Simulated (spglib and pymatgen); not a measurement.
Simulated powder pattern, Cu Kα1, λ = 1.54056 Å (kinematic, ideal powder, no thermal factors, no anomalous dispersion; the 14 strongest lines at most, above 1 %, up to 2θ = 90°):

```json
[
 {"2θ (°)": "18.12", "I/Imax (%)": "67"},
 {"2θ (°)": "18.50", "I/Imax (%)": "47"},
 {"2θ (°)": "27.88", "I/Imax (%)": "100"},
 {"2θ (°)": "28.74", "I/Imax (%)": "90"},
 {"2θ (°)": "28.96", "I/Imax (%)": "29"},
 {"2θ (°)": "31.43", "I/Imax (%)": "23"},
 {"2θ (°)": "33.03", "I/Imax (%)": "21"},
 {"2θ (°)": "33.91", "I/Imax (%)": "19"},
 {"2θ (°)": "46.24", "I/Imax (%)": "30"},
 {"2θ (°)": "46.91", "I/Imax (%)": "28"},
 {"2θ (°)": "46.96", "I/Imax (%)": "14"},
 {"2θ (°)": "53.81", "I/Imax (%)": "14"},
 {"2θ (°)": "54.31", "I/Imax (%)": "14"},
 {"2θ (°)": "55.40", "I/Imax (%)": "16"}
]
```

Q: Which structure gives this pattern?
(A) CaWO4, C2/c (No. 15), a = 7.4117 Å, b = 11.3744 Å, c = 5.2882 Å, α = γ = 90.00°, β = 133.01°
(B) CaH2O2, P-3m1 (No. 164), a = b = 3.5793 Å, c = 4.8214 Å, α = β = 90.00°, γ = 120.00°
(C) Li4WO5, I4 (No. 79), a = b = 6.5395 Å, c = 4.1057 Å, α = β = γ = 90.00°
(D) Ca4Sb2O, I4/mmm (No. 139), a = b = 4.7001 Å, c = 16.2998 Å, α = β = γ = 90.00°

A: A, CaWO4, C2/c (No. 15), a = 7.4117 Å, b = 11.3744 Å, c = 5.2882 Å, α = γ = 90.00°, β = 133.01°

Other candidates: Li4WO5, DFT-relaxed, Materials Project mp-690542; Ca4Sb2O, DFT-relaxed, Materials Project mp-13660; CaH2O2, DFT-relaxed, Materials Project mp-23879.

The structure is the DFT-relaxed one (GGA, GGA+U or r2SCAN) of Materials Project entry mp-1103190. Worked out with spglib and pymatgen to 0.01 Å.
